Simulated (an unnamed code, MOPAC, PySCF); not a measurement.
Two conformers of C3H9N (SMILES CCCN), B3LYP-D3(BJ)/def2-TZVP minima.
Conformer 1 (charge 0, multiplicity 1, Z-matrix in Å and degrees):
```
C
H 1 1.0954
H 1 1.0954 2 106.31
C 1 1.5263 2 109.85 3 118.80
H 4 1.0912 1 111.56 2 -58.31
H 4 1.0928 5 107.70 1 -122.15
H 4 1.0928 5 107.70 6 -115.69
C 1 1.5300 2 108.88 3 -117.15
H 8 1.0944 1 109.29 2 179.92
H 8 1.0944 9 106.04 1 -117.70
N 8 1.4615 9 107.81 10 -115.25
H 11 1.0141 8 110.49 9 178.08
H 11 1.0141 12 106.73 8 -120.18
```
Conformer 2 (charge 0, multiplicity 1, Z-matrix in Å and degrees):
```
C
H 1 1.0951
H 1 1.0957 2 106.30
C 1 1.5260 2 109.48 3 118.46
H 4 1.0912 1 111.42 2 -57.29
H 4 1.0922 5 107.27 1 122.32
H 4 1.0933 5 107.73 6 115.75
C 1 1.5330 2 108.47 3 -116.96
H 8 1.0931 1 109.11 2 52.83
H 8 1.0944 9 106.27 1 117.66
N 8 1.4618 9 107.62 10 114.95
H 11 1.0127 8 111.12 9 -174.92
H 11 1.0141 12 107.09 8 121.03
```

No zero-point or thermal terms.

Cores are frozen in the correlated methods. The state that PM3 reach isn't checked.

Run with the unnamed code (Gaussian orbitals); MOPAC for PM3 (differences of heats of formation); PySCF for the dispersion terms.

```tsv
level	electronic energy of conformer 2 less that of conformer 1 (kcal/mol)
PM3	0.15
PBE-D4/def2-TZVPP	0.06
BLYP-D4/def2-TZVPP	0.00
revPBE-D3(BJ)/def2-TZVPP	0.08
B3LYP/def2-TZVPP	?
B3LYP-D4/def2-TZVPP	0.10
PBE0-D3(BJ)/def2-TZVPP	0.16
B2PLYP-D4/def2-TZVPP	0.18
CCSD/cc-pVTZ	?
```

Task: Complete the blanks.

Result: 
- B3LYP/def2-TZVPP, electronic energy of conformer 2 less that of conformer 1 (kcal/mol): 0.42
- CCSD/cc-pVTZ, electronic energy of conformer 2 less that of conformer 1 (kcal/mol): 0.22

The unnamed code is a program for electronic structure.
